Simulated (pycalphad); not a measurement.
CALPHAD calculation (pycalphad, COST 507 light-alloy database (1999)), 1 atm. The data set is of 1999 and partly superseded. Phase fractions are per mole of atoms.

Question: Give the equilibrium state of Mg-6.38Cu-0.51Al (at.%) at 600 K.

Answer: 
```
T = 600.00 K, P = 101325 Pa, N = 1 mol of atoms
G = -24585 J/mol, H = 6094 J/mol, S = 51.13 J/(mol K)  (SER reference)
chemical potentials (J/mol): Mg -22660, Cu -50366, Al -53427
phase             fraction      x(Mg)      x(Cu)      x(Al)
HCP_A3              0.8181     0.9997   5.51e-05   0.000227
CUMG2               0.1576     0.6667     0.3333       none
LAVES_C15           0.0242     0.3342     0.4629     0.2029
```

Question: Give the equilibrium state of Mg-6.38Cu-0.51Al (at.%) at 825 K.

Answer: 
```
T = 825.00 K, P = 101325 Pa, N = 1 mol of atoms
G = -37593 J/mol, H = 18237 J/mol, S = 67.67 J/(mol K)  (SER reference)
chemical potentials (J/mol): Mg -35270, Cu -68835, Al -70851
phase             fraction      x(Mg)      x(Cu)      x(Al)
LIQUID              0.6151     0.8888     0.1035     0.0077
HCP_A3              0.3849     0.9986   0.000368     0.0010
```

Database names, with the compositions (at.%) that they take in these runs: CUMG2: Mg 67 Cu 33; LAVES_C15: Cu 45-47 Mg 33 Al 19-22. HCP_A3 is hcp. An entry "none" or "no" means that the model of the phase leaves that element out.
